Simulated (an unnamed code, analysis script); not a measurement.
# FeI2: E(q) by the generalised Bloch theorem

Aim: the energy of FeI2 as its moments wind into spirals of wavevector q.

Main program and level: unnamed code; PBE, PAW set soft_2.

The database entry behind the starting cell has ideal inner coordinates that were not refined, so it need not match the best structure at ambient conditions.

## Step 1: The structure

Symmetry: P-3m1, No. 164, trigonal system. The conventional cell has a = 4.040 Å, b = 4.040 Å, c = 6.750 Å, α = 90.00°, β = 90.00°, γ = 120.00°. Nearest to Fe lie 6 I at 2.88 Å. I has 3 Fe at 2.88 Å nearest. Farther neighbours and most contacts between anions are not listed.

## Step 2: Two spin channels first

First a free collinear run, to see which state the typed moments lead to.

Contents of input.yaml:

```yaml
crystal:
  lattice:
    - [4.04, 0.0, 0.0]
    - [-2.02, 3.4987426313, 0.0]
    - [0.0, 0.0, 6.75]
  atoms:
    - { symbol: Fe, position: [0.0, 0.0, 0.0], spin: 4.0 }
    - { symbol: I, position: [0.3333333333, 0.6666666667, 0.25] }
    - { symbol: I, position: [0.6666666667, 0.3333333333, 0.75] }
magnetization:
  spin_polarized: true
kpoints:
  mp_grid: { grid: [8, 8, 4] }
hamiltonian:
  xc: pbe
scf:
  occupations: { method: fermi_dirac, width: 0.05 }
  max_iter: 120
  convergence: { dr2_threshold: 1.0e-08 }
output:
  write_density: true
  write_potential: true
  elf: true
  volumetric_format: npy
```

Run with:

```sh
> dft run input.yaml --threads 1 --pin off --max-ram 2048MiB --backend cpu --events-out ev --progress --plain --runs-dir out
```

Numbers of over 12 decimals in the logs are rounded to 6 here.

Output:

```text
Engine: dft, aarch64-unknown-linux-gnu
Pseudopotentials: kind: paw
Pseudopotential: Fe, paw, valence charge 16, recommended cutoff 420 eV (normal), Fe.paw
Pseudopotential: I, paw, valence charge 17, recommended cutoff 420 eV (normal), I.paw
Functional definition: PBE
  parameter kappa = 0.804
  parameter beta = 0.066725
  exchange = pbe_x(kappa = kappa, mu = beta*pi^2/3)
  correlation = pbe_c(beta = beta)
Crystal: 3 atoms, lattice volume = 95.411 Å³
Basis set: ecut = 420 eV, 1883 PW (Γ)
Bands: 33, of which v1, the nominal top of the filled ones, is band 25 counted from 1 (24 counted from 0)
Symmetry: 12 space group operations
Space group: P-3m1 (ITA 164), of the structure as read, at distance tolerance 4.6e-5 Å
Magnetic group: BNS 164.85 (UNI 1315), of the structure as read, at distance tolerance 4.6e-5 Å
k-points: 35 of 256
Non-local potential: Fe, projectors of the file, l = 0: 3, l = 1: 2, l = 2: 3, l = 3: 1
Non-local potential: I, projectors of the file, l = 0: 2, l = 1: 2, l = 2: 2, l = 3: 2
PAW form: soft (Blöchl's): semilocal exchange-correlation on the pseudo side does not see the compensation charge
PAW one-centre angular grid: Fe, 590 points (default); XC on 64 Gauss nodes
PAW one-centre angular grid: I, 590 points (default); XC on 64 Gauss nodes
Initial density: superposition of atomic densities (chi_scale 0.1, normalization cell, long waves kept (reshape's long-wave potential 0.11 eV rms))
Starting moments: Σ|m| = 4 μB on 1 of 3 sites
Initial wavefunctions: pseudopotential atomic-orbital guess
Functional: x = pbe(κ = 0.804, μ = 0.219515), c = pbe(β = 0.066725)
SCF iter   1: F=—  HF=-19506.674686 eV  |F-HF|=—  |Δ(HF+E_count)|=         —  Δρ=7.68e-2 (↑2.06e-2 ↓7.68e-2)  dr2=1.42e1  dr2_m=8.13e-1  M=3.269 μB ∫|m|=3.273 μB  β_m=0.30  ethr=3.10e-3  ⟨swp⟩=7.7  Hψ=10568  notcnv=0  defer=3
Mixer restart at iter 1: flushing history
preconditioner: auto → Kerker (q_TF=auto, 2.450 Å⁻¹)  [metal: Δε(μ)=0.001 eV  Ē_g=8.847 eV  σ=0.050 eV  W_gap=0.00  n_scr=22 (ndim 8)  ℏωp=17.8 eV  f_vac=0.065  D(μ)=8.59/eV (n_scr^D=98)]
spin=Collinear: Kerker preconditioning applied to the charge; magnetization (m = ρ↑ − ρ↓) channel mixes plain (no charge-response kernel on spin).
SCF iter   2: F=—  HF=-19506.854610 eV  |F-HF|=—  |Δ(HF+E_count)|=   1.80e-1  Δρ=2.05e-2 (↑1.04e-2 ↓2.05e-2)  dr2=2.71e0  dr2_m=5.54e-2  M=3.880 μB ∫|m|=3.885 μB  β_m=0.34  ethr=3.10e-3  ⟨swp⟩=3.1  Hψ=6151  notcnv=0  defer=93
SCF iter   3: F=—  HF=-19506.687346 eV  |F-HF|=—  |Δ(HF+E_count)|=   1.67e-1  Δρ=1.16e-2 (↑7.37e-3 ↓1.16e-2)  dr2=1.17e0  dr2_m=1.30e-2  M=3.985 μB ∫|m|=3.992 μB  β_m=0.52  ethr=3.10e-3  ⟨swp⟩=2.6  Hψ=3327  notcnv=0  defer=95
SCF iter   4: F=—  HF=-19506.467251 eV  |F-HF|=—  |Δ(HF+E_count)|=   2.20e-1  Δρ=7.89e-3 (↑2.86e-3 ↓7.89e-3)  dr2=1.29e-1  dr2_m=8.79e-3  M=4.000 μB ∫|m|=4.021 μB  β_m=0.76  ethr=2.34e-3  ⟨swp⟩=3.1  Hψ=3329  notcnv=0  defer=95
SCF iter   5: F=—  HF=-19506.506867 eV  |F-HF|=—  |Δ(HF+E_count)|=         —  Δρ=4.04e-3 (↑2.70e-3 ↓4.04e-3)  dr2=2.44e-2  dr2_m=7.91e-3  M=4.000 μB ∫|m|=4.022 μB  β_m=0.76  ethr=2.58e-4  ⟨swp⟩=2.9  Hψ=3889  notcnv=0  defer=95
Mixer restart at iter 5: flushing history
SCF iter   6: F=—  HF=-19506.506751 eV  |F-HF|=—  |Δ(HF+E_count)|=   1.16e-4  Δρ=1.85e-3 (↑1.85e-3 ↓1.21e-3)  dr2=1.07e-2  dr2_m=8.92e-4  M=4.000 μB ∫|m|=4.021 μB  β_m=0.88  ethr=4.87e-5  ⟨swp⟩=2.0  Hψ=3129  notcnv=0  defer=95
SCF iter   7: F=—  HF=-19506.508114 eV  |F-HF|=—  |Δ(HF+E_count)|=   1.36e-3  Δρ=1.30e-3 (↑1.30e-3 ↓9.21e-4)  dr2=5.79e-3  dr2_m=5.44e-5  M=4.000 μB ∫|m|=4.021 μB  β_m=0.75  ethr=2.13e-5  ⟨swp⟩=2.0  Hψ=4399  notcnv=0  defer=95
SCF iter   8: F=—  HF=-19506.507203 eV  |F-HF|=—  |Δ(HF+E_count)|=   9.11e-4  Δρ=7.91e-4 (↑4.28e-4 ↓7.91e-4)  dr2=3.81e-3  dr2_m=4.66e-5  M=4.000 μB ∫|m|=4.020 μB  β_m=0.88  ethr=1.16e-5  ⟨swp⟩=2.0  Hψ=4360  notcnv=0  defer=95
SCF iter   9: F=—  HF=-19506.507303 eV  |F-HF|=—  |Δ(HF+E_count)|=   9.95e-5  Δρ=2.09e-4 (↑1.79e-4 ↓2.09e-4)  dr2=6.80e-4  dr2_m=5.72e-6  M=4.000 μB ∫|m|=4.020 μB  β_m=0.94  ethr=7.61e-6  ⟨swp⟩=1.6  Hψ=2834  notcnv=0  defer=95
SCF iter  10: F=—  HF=-19506.507419 eV  |F-HF|=—  |Δ(HF+E_count)|=   1.16e-4  Δρ=1.96e-4 (↑6.63e-5 ↓1.96e-4)  dr2=8.90e-5  dr2_m=5.90e-6  M=4.000 μB ∫|m|=4.020 μB  β_m=0.97  ethr=1.36e-6  ⟨swp⟩=2.0  Hψ=2958  notcnv=0  defer=95
SCF iter  11: F=—  HF=-19506.507435 eV  |F-HF|=—  |Δ(HF+E_count)|=   1.54e-5  Δρ=4.70e-5 (↑2.31e-5 ↓4.70e-5)  dr2=5.13e-6  dr2_m=2.49e-7  M=4.000 μB ∫|m|=4.020 μB  β_m=0.98  ethr=1.78e-7  ⟨swp⟩=2.0  Hψ=3032  notcnv=0  defer=95
SCF iter  12: F=—  HF=-19506.507438 eV  |F-HF|=—  |Δ(HF+E_count)|=   3.70e-6  Δρ=2.40e-5 (↑8.84e-6 ↓2.40e-5)  dr2=1.30e-6  dr2_m=8.95e-8  M=4.000 μB ∫|m|=4.020 μB  β_m=0.99  ethr=1.03e-8  ⟨swp⟩=2.0  Hψ=3821  notcnv=0  defer=95
SCF iter  13: F=—  HF=-19506.507440 eV  |F-HF|=—  |Δ(HF+E_count)|=   1.12e-6  Δρ=4.78e-6 (↑4.10e-6 ↓4.78e-6)  dr2=1.12e-7  dr2_m=9.62e-10  M=4.000 μB ∫|m|=4.020 μB  β_m=1.00  ethr=2.60e-9  ⟨swp⟩=2.0  Hψ=2974  notcnv=0  defer=95
SCF iter  14: F=—  HF=-19506.507440 eV  |F-HF|=—  |Δ(HF+E_count)|=   1.74e-7  Δρ=2.72e-6 (↑1.11e-6 ↓2.72e-6)  dr2=1.95e-8  dr2_m=8.88e-10  M=4.000 μB ∫|m|=4.020 μB  β_m=1.00  ethr=2.23e-10  ⟨swp⟩=2.0  Hψ=3031  notcnv=0  defer=95
SCF iter  15: F=—  HF=-19506.507440 eV  |F-HF|=—  |Δ(HF+E_count)|=   1.25e-8  Δρ=7.77e-7 (↑5.14e-7 ↓7.77e-7)  dr2=8.57e-10  dr2_m=2.25e-10  M=4.000 μB ∫|m|=4.020 μB  β_m=1.00  ethr=3.90e-11  ⟨swp⟩=2.0  Hψ=2969  notcnv=0  defer=95
SCF iter  16: F=-19506.507440 eV  HF=-19506.507440 eV  |F-HF|=1.70e-9  |Δ(HF+E_count)|=   1.60e-9  Δρ=8.44e-7 (↑6.32e-7 ↓8.44e-7)  dr2=1.72e-9  dr2_m=2.52e-11  M=4.000 μB ∫|m|=4.020 μB  ethr=1.71e-12  ⟨swp⟩=9.3  Hψ=10377  notcnv=0
SCF 1 converged in 16 iterations: F = -19506.507440 eV  dr2 = 1.72e-9
  greatest PAW one-centre occupation: 1.004 electrons in one spin orbital (limit 2), on the Fe atom at site 0 (counted from 0), in its partial waves of l = 1
SCF converged after 16 iterations
Magnetization: 4.0000 μB (27.0000 up, 23.0000 down)
Absolute magnetization: 4.0211 μB (∫|ρ↑−ρ↓|, with the PAW one-centre terms)
Spin contamination: 0.0185 ħ² per cell (⟨S²⟩ above its minimum at these occupations)
Per-site moments (μB) at R_I (Å): [(3.474523, 1.187555), (0.159463, 1.187555), (0.159463, 1.187555)]
Free energy (F): -19506.507440 eV
Harris-Foulkes:  -19506.507440 eV  (|F-HF|=1.70e-9)
Internal energy: -19506.481579 eV  (E = F + TS)
E sigma→0 (E₀):  -19506.494509 eV
Entropy (-TS):   -0.025861 eV (-8.620 meV/atom)
Fermi energy:    7.632218 eV
--- Per-component energies (eV) ---
  E_band       = -1116.982378
  E_kinetic    = 716.913622
  E_local      = -7341.835241  (includes V_loc(G=0)·N_el)
  E_nonlocal   = 49.127026
  E_hartree    = 3500.668746
  E_xc         = -368.907647
  E_vxc        = -402.113786  (∫ρ·V_xc dr)
  E_paw        = -11004.446999  (= ΣΔE_a)
  E_vpaw       = -1140.409463  (= ΣTr[D̂ρ^β])
  E_aug_tail   = 0.000851  (compensation charges beyond the density's cutoff)
  E_ewald      = -5058.001936
  E_smearing   = -0.025861  (= −TS)
  E_closure    = -0.000000  (closes the sum)
  Σ components = -19506.507440   (vs F -19506.507440, Δ=0.00e0)
--- Band table (eV; the first three rows and the last of 70) ---
  k-point 0 ↑: bands = [... 21 lower, 4.6739, 6.4040, 6.4908, 6.4908, 7.0562, 7.0562, 10.2581, 11.5632, ... 4 higher]
  k-point 1 ↑: bands = [... 21 lower, 4.6736, 5.6605, 6.4086, 6.4086, 7.1466, 7.1466, 10.9381, 11.6471, ... 4 higher]
  k-point 2 ↑: bands = [... 21 lower, 4.6733, 4.7336, 6.3422, 6.3422, 7.2214, 7.2214, 11.6008, 11.6963, ... 4 higher]
  k-point 34 ↓: bands = [... 21 lower, 5.4379, 7.6783, 7.7710, 8.0418, 8.7736, 8.9845, 11.7177, 12.4778, ... 4 higher]
```

Wall time 18 s (1 thread of Arm Neoverse V2, shared host); peak memory 0.48 GiB.

Spin moment in the atom's sphere by atom:

| atom | spin moment in the atom's sphere (μB) |
| --- | --- |
| Fe1 | 3.47 |
| I2 | 0.16 |
| I3 | 0.16 |

Tables count atoms from 1; parts of the log count from 0.

The run ends ferromagnetic, with a net moment of 4 μB a cell. With one Fe atom carrying the moment, parallel order of its images is forced by the cell, not found.

Spin density in the ac plane at fractional y = 0.000, with atoms of Fe within 0.2 Å of it.

Ten even steps from '_' (0.0 e/Å³) to '@' (7.3 e/Å³), each cell a mean:
```
**--____________________..==
::..______________________..
____________________________
____________________________
____________________________
____________________________
____________________________
____________________________
____________________________
____________________________
____________________________
____________________________
____________________________
____________________________
____________________________
____________________________
____________________________
____________________________
____________________________
____________________________
..__________________________
++::____________________..--
@@++..__________________::**
```
Columns run along a (4.0 Å), rows up along c (6.8 Å). Atoms in or near the plane, at fractional coordinates: Fe at (0.00, 0.00).

Valence density in the ac plane at fractional y = 0.000, with atoms of Fe within 0.2 Å of it. It is the smooth field of the valence electrons, not physical close to the nuclei.

Ten steps, logarithmic in the rise over the least value, from '0' (0 e/Å³) to '9' (31 e/Å³), each cell a mean:
```
98420000001268
65310000001146
22110011100112
10001111110000
00001111110000
00001111110000
00000111110000
00000011100000
00000000000000
00000000000000
00000000000000
00000000000000
00000000000000
00000000000000
00000011000000
00000111110000
00001111110000
00001111110000
00001111110000
21100111110111
54210000000134
87410000001257
98520000001269
```
Columns run along a (4.0 Å), rows up along c (6.8 Å). Atoms in or near the plane, at fractional coordinates: Fe at (0.00, 0.00).

ELF in the ac plane at fractional y = 0.000, with atoms of Fe within 0.2 Å of it. It is the smooth field of the valence electrons, not physical close to the nuclei.

Values, 23 rows by 14 columns, each cell a mean:
```
0.77 0.65 0.37 0.16 0.12 0.16 0.17 0.17 0.17 0.15 0.11 0.20 0.49 0.70
0.51 0.44 0.25 0.14 0.19 0.28 0.35 0.36 0.33 0.26 0.15 0.15 0.33 0.47
0.19 0.17 0.14 0.18 0.36 0.51 0.59 0.60 0.57 0.47 0.28 0.16 0.14 0.17
0.09 0.10 0.16 0.29 0.52 0.64 0.68 0.68 0.68 0.62 0.43 0.25 0.13 0.10
0.09 0.11 0.22 0.39 0.63 0.70 0.69 0.69 0.70 0.69 0.55 0.34 0.16 0.11
0.07 0.10 0.22 0.42 0.65 0.70 0.70 0.69 0.70 0.70 0.57 0.36 0.15 0.09
0.05 0.07 0.18 0.39 0.63 0.71 0.72 0.72 0.72 0.70 0.55 0.33 0.12 0.06
0.03 0.04 0.13 0.32 0.58 0.69 0.73 0.74 0.72 0.67 0.48 0.26 0.08 0.04
0.01 0.02 0.08 0.20 0.42 0.56 0.64 0.65 0.62 0.53 0.33 0.16 0.05 0.02
0.01 0.01 0.04 0.09 0.19 0.28 0.35 0.36 0.33 0.26 0.15 0.07 0.02 0.01
0.00 0.01 0.01 0.03 0.05 0.07 0.09 0.09 0.08 0.07 0.04 0.02 0.01 0.01
0.00 0.01 0.01 0.02 0.03 0.05 0.06 0.06 0.05 0.04 0.03 0.02 0.01 0.00
0.01 0.01 0.03 0.06 0.13 0.19 0.24 0.25 0.22 0.17 0.10 0.05 0.02 0.01
0.01 0.02 0.06 0.16 0.36 0.49 0.57 0.59 0.55 0.46 0.28 0.13 0.04 0.02
0.02 0.03 0.11 0.28 0.54 0.66 0.72 0.73 0.70 0.64 0.44 0.23 0.07 0.03
0.04 0.06 0.17 0.37 0.62 0.71 0.73 0.73 0.73 0.70 0.54 0.31 0.11 0.05
0.06 0.09 0.21 0.41 0.65 0.71 0.70 0.70 0.71 0.70 0.57 0.36 0.14 0.08
0.09 0.11 0.22 0.41 0.64 0.70 0.69 0.69 0.70 0.69 0.56 0.35 0.16 0.10
0.09 0.11 0.19 0.33 0.57 0.67 0.69 0.69 0.69 0.66 0.48 0.29 0.14 0.10
0.14 0.13 0.14 0.21 0.40 0.55 0.63 0.63 0.61 0.52 0.32 0.18 0.13 0.14
0.37 0.32 0.19 0.14 0.24 0.36 0.45 0.46 0.43 0.33 0.19 0.14 0.25 0.34
0.72 0.61 0.34 0.15 0.13 0.18 0.20 0.21 0.20 0.17 0.12 0.19 0.46 0.65
0.86 0.73 0.40 0.17 0.10 0.12 0.12 0.12 0.12 0.12 0.11 0.22 0.54 0.78
```
Columns run along a (4.0 Å), rows up along c (6.8 Å). Atoms in or near the plane, at fractional coordinates: Fe at (0.00, 0.00).

## Step 3: Mesh refined

Levels at the Fermi energy are partly filled, so moments and energy differences can hang on the k-mesh, and the state is solved again on a denser one.

input.yaml, the sections that differ from step 2:

```yaml
crystal:
  lattice:
    - [4.04, 0.0, 0.0]
    - [-2.02, 3.4987426313, 0.0]
    - [0.0, 0.0, 6.75]
  atoms:
    - { symbol: Fe, position: [0.0, 0.0, 0.0], spin: 3.47 }
    - { symbol: I, position: [0.3333333333, 0.6666666667, 0.25] }
    - { symbol: I, position: [0.6666666667, 0.3333333333, 0.75] }
kpoints:
  mp_grid: { grid: [11, 11, 6] }
basis:
  ecutwfc: 420.0
checkpoint:
  read: start
  write: ck
  compress: false
  write_wavefunctions: false
  write_every: 100000
# magnetization, hamiltonian, scf: as in step 2
# output: removed
```

Run with:

```sh
> dft run input.yaml --threads 4 --pin off --max-ram 8192MiB --backend cpu --events-out ev --progress --plain --runs-dir out
```

Output:

```text
[...]
Magnetization: 4.0000 μB (27.0000 up, 23.0000 down)
Absolute magnetization: 4.0209 μB (∫|ρ↑−ρ↓|, with the PAW one-centre terms)
[...]
Per-site moments (μB) at R_I (Å): [(3.474254, 1.187555), (0.159472, 1.187555), (0.159472, 1.187555)]
Free energy (F): -19506.507376 eV
[...]
Internal energy: -19506.480209 eV  (E = F + TS)
E sigma→0 (E₀):  -19506.493793 eV
Entropy (-TS):   -0.027166 eV (-9.055 meV/atom)
Fermi energy:    7.636046 eV
[...]
[key lines of the parts left out:]
SCF converged after 5 iterations
```

Elapsed: 4.6 s, on 4 threads; peak memory 0.66 GiB.

Spin moment in the atom's sphere by atom:

| atom | spin moment in the atom's sphere (μB) |
| --- | --- |
| Fe1 | 3.47 |
| I2 | 0.16 |
| I3 | 0.16 |

The run ends ferromagnetic, with a net moment of 4 μB a cell, against 4 μB on the first mesh.

Each spiral starts from these moments, tilted 90° from the rotation axis z (a flat spiral); sizes are free, while the program holds flat spirals in their plane. Spin–orbit coupling is switched off, so the energy does not depend on how the axis lies in the crystal. The folder named start holds the saved collinear state, from which each run begins.

The runs on spinors take the mesh 12×12×8.

## Step 4: q = (0, 0, 0)

The reference is the same input at q = 0, so that basis and exchange-correlation form match those at other q. Every q is chosen so that q/2 is a mesh vector: every spiral then samples the k-points of q = 0, and much mesh noise cancels.

input.yaml, the sections that differ from step 3:

```yaml
crystal:
  lattice:
    - [4.04, 0.0, 0.0]
    - [-2.02, 3.4987426313, 0.0]
    - [0.0, 0.0, 6.75]
  atoms:
    - { symbol: Fe, position: [0.0, 0.0, 0.0], spin: 3.47, spin_axis: [1.0, 0.0, 0.0] }
    - { symbol: I, position: [0.3333333333, 0.6666666667, 0.25] }
    - { symbol: I, position: [0.6666666667, 0.3333333333, 0.75] }
kpoints:
  mp_grid: { grid: [12, 12, 8] }
magnetization:
  noncollinear: true
  spin_spiral: { q: [0.0, 0.0, 0.0] }
checkpoint:
  read: start
# hamiltonian, scf, basis: as in step 3
```

Run with:

```sh
> dft run input.yaml --threads 1 --pin off --max-ram 2048MiB --backend cpu --events-out ev --progress --plain --runs-dir out
```

Output:

```text
Warning: checkpoint.read: spin treatment differs: saved collinear, current noncollinear; the saved charge density seeds this run and the saved magnetisation is carried along the axis that this deck's starting moments share; the saved density holds an absolute magnetisation of 4.0e0 μB; saved orbitals and DFT+U occupations are not carried; the saved PAW projector densities are carried along that axis
Warning: checkpoint.read: magnetization.spin_spiral differs: saved none, current q = [0, 0, 0]; the saved state is no spin spiral's: the SCF starts from none of its orbitals and from its density, each atom's moment turned about z as a whole to its place on this deck's spiral. A spiral's own state at q: [0, 0, 0] serves better
[...]
Crystal: 3 atoms, lattice volume = 95.411 Å³
Basis set: ecut = 420 eV, 1883 PW (Γ)
Bands: 60, of which v1, the nominal top of the filled ones, is band 50 counted from 1 (49 counted from 0)
Symmetry: 12 space group operations
k-points: 131 of 1152
Spin spiral: q = (0, 0, 0) of the reciprocal vectors; moments are told in the frame that turns with it, a site's in that at the site
[...]
SCF iter   1: F=—  HF=-19506.507394 eV  |F-HF|=—  |Δ(HF+E_count)|=         —  Δρ=1.01e-5  dr2=4.02e-8  dr2_m=1.90e-8  ethr=5.82e-7  |M|=4.00e0 ∫|m|=4.02e0 μB  |m|>n=0.0e0 m-floor=0.0e0 τ_xc=7.6e-15 mc-row=0.0e0  β_m=0.30  ⟨swp⟩=3.2  Hψ=51197  notcnv=0
eigensolver tolerance schedule: the retry pair's looser diagonalisation over-reported the residual by 7231.89 of it (diagonalisation noise at an unbounded share of the residual, at the tolerance the schedule requests for it); recorded, not acted on — ethr = c·dr2/N_el stays at c = 1.0e-1
[...]
spin=Noncollinear: Kerker preconditioning applied to the charge; magnetization (m_x, m_y, m_z) channels mix plain (no charge-response kernel on spin).
SCF iter   2: F=—  HF=-19506.507371 eV  |F-HF|=—  |Δ(HF+E_count)|=   2.30e-5  Δρ=6.41e-6  dr2=1.22e-8  dr2_m=8.81e-9  ethr=8.05e-11  |M|=4.00e0 ∫|m|=4.02e0 μB  |m|>n=0.0e0 m-floor=0.0e0 τ_xc=1.6e-8 mc-row=0.0e0  β_m=0.53  ⟨swp⟩=3.0  Hψ=16237  notcnv=0
SCF iter   3: F=-19506.507371 eV  HF=-19506.507371 eV  |F-HF|=6.24e-9  |Δ(HF+E_count)|=   2.04e-9  Δρ=3.21e-6  dr2=7.55e-9  dr2_m=8.70e-10  ethr=2.00e-11  |M|=4.00e0 ∫|m|=4.02e0 μB  |m|>n=0.0e0 m-floor=0.0e0 τ_xc=2.4e-10 mc-row=0.0e0  ⟨swp⟩=3.0  Hψ=20326  notcnv=0
SCF 1 converged in 3 iterations: F = -19506.507371 eV  dr2 = 7.55e-9
[...]
SCF converged after 3 iterations
Magnetization: |M| = 4.0000 μB,  M = (+4.0000, -0.0000, +0.0000) μB
Absolute magnetization: 4.0209 μB (∫|m|, with the PAW one-centre terms)
  site 0: m = (+3.4743, -0.0000, +0.0000) μB, |m| = 3.4743 μB  (R = 1.19 Å)
  site 1: m = (+0.1595, -0.0000, +0.0000) μB, |m| = 0.1595 μB  (R = 1.19 Å)
  site 2: m = (+0.1595, -0.0000, +0.0000) μB, |m| = 0.1595 μB  (R = 1.19 Å)
Free energy (F): -19506.507371 eV
[...]
Internal energy: -19506.480301 eV  (E = F + TS)
E sigma→0 (E₀):  -19506.493836 eV
Entropy (-TS):   -0.027070 eV (-9.023 meV/atom)
Fermi energy:    7.635624 eV
[...]
```

Run time: 98 s. Hardware: 1 thread; peak memory 1.2 GiB.

The largest moment is 3.47 μB, against 3.47 μB in the collinear run.

## Step 5: q = (0, 0, 0.25)

Only q changes. The cell stays that of the crystal, since the generalised Bloch theorem carries the rotation from cell to cell.

input.yaml: that of step 4 with these lines changed.

```diff
@@ -21,3 +21,3 @@
   noncollinear: true
-  spin_spiral: { q: [0.0, 0.0, 0.0] }
+  spin_spiral: { q: [0.0, 0.0, 0.25] }
 checkpoint:
```

Output:

```text
[...]
Crystal: 3 atoms, lattice volume = 95.411 Å³
Basis set: ecut = 420 eV, 1883 PW (Γ)
Bands: 60, of which v1, the nominal top of the filled ones, is band 50 counted from 1 (49 counted from 0)
Symmetry: 6 space group operations
k-points: 131 of 1152
[...]
SCF iter   8: F=-19506.513804 eV  HF=-19506.513804 eV  |F-HF|=3.80e-9  |Δ(HF+E_count)|=   1.83e-9  Δρ=1.84e-6  dr2=5.51e-9  dr2_m=1.16e-10  ethr=2.00e-11  |M|=3.91e0 ∫|m|=3.99e0 μB  |m|>n=0.0e0 m-floor=0.0e0 τ_xc=9.7e-3 mc-row=0.0e0  ⟨swp⟩=3.0  Hψ=17236  notcnv=0
SCF 1 converged in 8 iterations: F = -19506.513804 eV  dr2 = 5.51e-9
[...]
SCF converged after 8 iterations
Magnetization: |M| = 3.9126 μB,  M = (+3.9126, +0.0000, +0.0000) μB
Absolute magnetization: 3.9939 μB (∫|m|, with the PAW one-centre terms)
  site 0: m = (+3.4671, +0.0000, +0.0000) μB, |m| = 3.4671 μB  (R = 1.19 Å)
  site 1: m = (+0.1428, -0.0564, +0.0000) μB, |m| = 0.1535 μB  (R = 1.19 Å)
  site 2: m = (+0.1428, +0.0564, +0.0000) μB, |m| = 0.1535 μB  (R = 1.19 Å)
Free energy (F): -19506.513804 eV
[...]
Internal energy: -19506.486852 eV  (E = F + TS)
E sigma→0 (E₀):  -19506.500328 eV
Entropy (-TS):   -0.026953 eV (-8.984 meV/atom)
Fermi energy:    7.644267 eV
[...]
```

It took 2.9 min on 1 thread; peak memory 1.2 GiB.

The energy of the cell lies 6.43 meV below that at q = 0, and the largest moment is 3.47 μB against 3.47 μB.

(Continued in part 2 of 2.)

[Logs and program files are shortened in this print: banners, set-up blocks, solver, clock and traceback lines can be left out without a mark of their own.]

[Logs are printed without paths, hosts, clocks, repeated set-up lines and the standing remarks that a program may print on its own settings, such as how far it seeks lower states.]

[Hosts, paths, dates, database ids (printed as entryN), source tags and the programs' standing remarks are cut or masked in the printed files.]
